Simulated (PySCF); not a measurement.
Gas-phase reaction: 2 GeCl2 + GeHF3 + 4 GeH3 → 3 GeH3F + 4 GeHCl

Energies from PySCF, thermal terms from the rigid-rotor harmonic-oscillator model, ideal gas at 1 bar. † marks an energy on the PBE0/def2-TZVP geometry and frequencies; other levels use their own. MP2 freezes the core. 6-31G* has spherical d functions here. Open shells (unrestricted): GeH3 (multiplicity 2); the rest are closed-shell singlets. B3LYP is the form with VWN-RPA correlation. Ge: all electrons, no relativistic terms. GeHF3, GeH3, GeHCl: computed as isolated molecules; such fragments, hydroxides, amides, oligomers or adducts are transient or little studied in the gas. MP2 isn't extrapolated to the basis-set limit; its ΔH°(298 K) is -80.7 kJ in def2-SVP and -106.9 kJ in def2-TZVPP. The harmonic model lacks anharmonicity and excited electronic states, which grow with temperature; levels with a mode under 35 cm⁻¹ are left out.

ΔH° and ΔS° at 298 K: B3LYP/6-31G* -145 kJ, 8 J/K; M06-2X/def2-TZVP† -111 kJ, 9 J/K; MP2/def2-SVP† -81 kJ, 9 J/K; PBE/def2-TZVP† -132 kJ, 9 J/K.

Problem. With the heat capacities included, give log10 K (1 bar) at 500, 800, 1200, 1600, 2000 K from B3LYP/6-31G*, M06-2X/def2-TZVP†, MP2/def2-SVP†, PBE/def2-TZVP†.

Solution. 
| T (K) | B3LYP/6-31G* | M06-2X/def2-TZVP† | MP2/def2-SVP† | PBE/def2-TZVP† |
|---|---|---|---|---|
| 500 | 15.5 | 11.9 | 8.8 | 14.1 |
| 800 | 9.7 | 7.5 | 5.5 | 8.8 |
| 1200 | 6.4 | 5.0 | 3.7 | 5.9 |
| 1600 | 4.8 | 3.7 | 2.7 | 4.4 |
| 2000 | 3.8 | 3.0 | 2.2 | 3.5 |
